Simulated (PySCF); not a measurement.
Computed properties of C3H6O2Si, SMILES C1([C@H](O[SiH2]1)C)=O

C₃H₆O₂Si, SMILES C[C@H]1O[SiH2]C1=O. Geometry: PBE0-D3(BJ)/def2-SVP. The structure was generated by enumeration; whether it is a known compound was not checked. Other conformers were not sampled. All values are computed for the isolated molecule unless a solvent is named; none is compared with measurement here.

**Structure.** All 30 harmonic modes at PBE0-D3(BJ)/def2-SVP (PySCF) are real, so it is a minimum. With heavy atoms numbered as in [CH3:1][C@H:2]1[O:3][SiH2:4][C:5]1=[O:6], the shortest bond between them is C5–O6 at 1.192 Å and the longest Si4–C5 at 1.956 Å.

**Vibrations.** The strongest infrared lines (harmonic, unscaled, degenerate partners summed) lie at 1922 cm⁻¹ (261 km/mol, C 62 %, O 38 %), 948 cm⁻¹ (200 km/mol, C 40 %, H 30 %, O 26 %), 2244 cm⁻¹ (128 km/mol, H 96 %). The softest mode is at 89 cm⁻¹ and the zero-point energy is 53.7 kcal/mol.

**Electronic structure.** HF/def2-TZVP (PySCF) places the frontier levels at -10.15 and 2.36 eV, a gap of 12.51 eV, and gives a dipole moment of 1.50 D and a mean polarisability of 60.1 bohr³. PBE/def2-TZVP (PySCF) at the same geometry gives -5.61 and -2.75 eV, so its gap is 9.65 eV narrower. An orbital gap is neither the optical nor the fundamental gap.

**Excitations.** TDA-B3LYP/def2-SVPD (PySCF) has S1 at 3.31 eV (375 nm, f = 0.002, weak); the most intense of the 10 singlets computed lies at 6.98 eV (f = 0.08). T1 (TDA) is at 2.65 eV, 0.66 eV under S1. TDA-PBE/def2-SVPD (PySCF) puts S1 at 3.18 eV. No vertical singlet excitation falls in the visible range (under 3.1 eV).

**NMR.** GIAO shifts at PBE0/pcSseg-1 (PySCF) (non-relativistic, atoms alike by connectivity averaged): ¹³C from 21.4 to 245.4 ppm against TMS; ¹H from 1.6 to 6.3 ppm against TMS; ²⁹Si at 24.1 ppm against TMS.

**Solvation.** SMD-B3LYP/def2-SVP (PySCF) gives -2.7 kcal/mol in water, -3.9 kcal/mol in benzene, -4.4 kcal/mol in ethanol (1 M in both phases, gas-phase geometry).
